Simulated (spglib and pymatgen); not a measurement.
```cif
data_Lu4Sn4Zn4
_chemical_formula_sum 'Lu4 Zn4 Sn4'
_space_group_name_H-M_alt 'P63/mmc'
_space_group_IT_number 194
_space_group_name_Hall '-P 6c 2c'
_cell_length_a 4.40009
_cell_length_b 4.40009
_cell_length_c 15.75205
_cell_angle_alpha 90.000
_cell_angle_beta 90.000
_cell_angle_gamma 120.000
loop_
_atom_site_label
_atom_site_type_symbol
_atom_site_symmetry_multiplicity
_atom_site_Wyckoff_symbol
_atom_site_fract_x
_atom_site_fract_y
_atom_site_fract_z
_atom_site_occupancy
Lu1 Lu 2 b 0.00000 0.00000 0.25000 1
Lu2 Lu 2 a 0.00000 0.00000 0.00000 1
Zn1 Zn 4 f 0.33333 0.66667 0.16420 1
Sn1 Sn 4 f 0.66667 0.33333 0.11247 1
```

**Question.** Do the factor-group analysis of the Γ-point phonons.

**Answer.** Point group 6/mmm, 12 atoms in the primitive cell, 36 modes. Γ = 2A1g + 3B1g + 2E1g + 3E2g + 4A2u + 3B2u + 4E1u + 3E2u. Acoustic: A2u + E1u. IR active: 3A2u + 3E1u. Raman active: 2A1g + 2E1g + 3E2g. Silent: 3B1g + 3B2u + 3E2u. (Labels as in phonopy's character tables, standard setting.)

Structure: Materials Project mp-1210661, relaxed with DFT. Analysis: spglib and pymatgen, 0.01 Å.
